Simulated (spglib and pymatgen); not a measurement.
Simulated powder pattern, Cu Kα1, λ = 1.54056 Å (kinematic, ideal powder, no thermal factors, no anomalous dispersion; the 14 strongest lines at most, above 1 %, up to 2θ = 90°):

```tsv
2θ (°)	I/Imax (%)
20.45	46
20.87	27
20.98	58
21.96	100
23.02	69
26.50	14
29.47	33
34.04	14
34.42	13
36.06	17
37.37	22
40.66	14
44.79	13
47.49	16
```

Question: Pick the candidate that matches the pattern.
A) K(OsO3)2, Fd-3m, origin choice 1 (No. 227), a = b = c = 10.1364 Å, α = β = γ = 90.00°
B) Tb3OsO7, Cmcm (No. 63), a = 10.5244 Å, b = 7.3246 Å, c = 7.3788 Å, α = β = γ = 90.00°
C) OsOF5, Pna2₁ (No. 33), a = 9.2062 Å, b = 4.9190 Å, c = 8.4603 Å, α = β = γ = 90.00°
D) OsOF5, Pnma (No. 62), a = 9.2424 Å, b = 8.5288 Å, c = 4.9123 Å, α = β = γ = 90.00°

Answer: C, OsOF5, Pna2₁ (No. 33), a = 9.2062 Å, b = 4.9190 Å, c = 8.4603 Å, α = β = γ = 90.00°

Other candidates: OsOF5, DFT-relaxed, Materials Project mp-504576; K(OsO3)2, DFT-relaxed, Materials Project mp-4788; Tb3OsO7, DFT-relaxed, Materials Project mp-1191300.

The structure is the DFT-relaxed one (GGA, GGA+U or r2SCAN) of Materials Project entry mp-555514. By spglib and pymatgen, symprec 0.01 Å.
